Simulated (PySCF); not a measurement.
Gas-phase reaction: 2 GeCl3 + 2 Br2 = 2 GeBr2 + 3 Cl2

Computed with PySCF (xtb for GFN2) and rigid-rotor harmonic-oscillator thermochemistry at 1 bar. † marks an energy on the PBE0/def2-TZVP geometry and frequencies; other levels use their own. MP2 freezes the core. Open shells (unrestricted): GeCl3 (multiplicity 2); the rest are closed-shell singlets. GFN2 has no spin-polarisation term. B3LYP is the form with VWN-RPA correlation. Br, Ge: all electrons, no relativistic terms. GeCl3: computed as isolated molecules; such fragments, hydroxides, amides, oligomers or adducts are transient or little studied in the gas. MP2 isn't extrapolated to the basis-set limit; its ΔH°(298 K) is 363.7 kJ in def2-SVP and 334.4 kJ in def2-TZVPP. The harmonic model lacks anharmonicity and excited electronic states, which grow with temperature; levels with a mode under 35 cm⁻¹ are left out. Soft modes under 120 cm⁻¹ make the harmonic entropy rough for GeBr2.

```tsv
level	ΔE electronic, kJ	ΔH°(298 K), kJ	ΔS°(298 K), J/K	ΔG°(1800 K), kJ
B3LYP/def2-TZVP†	264	260	143	23
BLYP/def2-TZVP†	235	231	143	-7
GFN2-xTB	176	174	123	-24
HF/def2-TZVP†	379	375	143	137
MP2/def2-SVP†	368	364	143	126
PBE/def2-SVP	316	312	140	79
PBE0/def2-TZVP	303	299	143	61
LDA/def2-TZVP†	289	285	143	47
ωB97X-V/def2-TZVP†	315	311	143	73
```
ΔH° is lowest at GFN2-xTB and highest at HF/def2-TZVP†. No reference value is set beside these.
